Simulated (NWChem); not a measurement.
```csv
,SMILES,formula,geometry optimised at
A,C/N=C\CO,C3H7NO,PBE0/def2-SVP
B,[Si](Cl)(F)(S)Cl,SiHSCl2F,B3LYP/6-31G* (spherical d)
C,C=CC#C[SiH3],C4H6Si,PBE0/def2-SVP
D,C1C(CC1=O)F,C4H5FO,PBE0/def2-SVP
```

Q: Rank by solvation free energy in water, lowest first, as NWChem gives it at PBE/6-31G* with SMD on gas-phase geometries. Flexible species stand in one conformer each, which need not be the lowest.

A: A (-9.4 kcal/mol), D (-3.5 kcal/mol), B (-0.7 kcal/mol), C (2.1 kcal/mol)
